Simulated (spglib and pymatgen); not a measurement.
# PmCd3 structure problem

```cif
data_Cd12Pm4
_chemical_formula_sum 'Pm4 Cd12'
_space_group_name_H-M_alt 'Fm-3m'
_space_group_IT_number 225
_space_group_name_Hall '-F 4 2 3'
_cell_length_a 7.22072
_cell_length_b 7.22072
_cell_length_c 7.22072
_cell_angle_alpha 90.000
_cell_angle_beta 90.000
_cell_angle_gamma 90.000
loop_
_atom_site_label
_atom_site_type_symbol
_atom_site_symmetry_multiplicity
_atom_site_Wyckoff_symbol
_atom_site_fract_x
_atom_site_fract_y
_atom_site_fract_z
_atom_site_occupancy
Pm1 Pm 4 a 0.00000 0.00000 0.00000 1
Cd1 Cd 8 c 0.25000 0.25000 0.25000 1
Cd2 Cd 4 b 0.50000 0.50000 0.50000 1
```

Q: List the strongest reflections for Cu Kα radiation (λ = 1.54184 Å).

A: Simulated powder pattern, Cu Kα, λ = 1.54184 Å (kinematic, ideal powder, no thermal factors, no anomalous dispersion; the 30 strongest lines at most, above 1 %, up to 2θ = 90°):

| 2θ (°) | I/Imax (%) | hkl |
|---|---|---|
| 35.15 | 100 | (220) |
| 50.56 | 17 | (400) |
| 63.07 | 35 | (422) |
| 74.31 | 11 | (440) |
| 84.95 | 15 | (620) |

Coordinates from mp-862899 of the Materials Project (computed, not measured). Analysis: spglib and pymatgen, 0.01 Å.
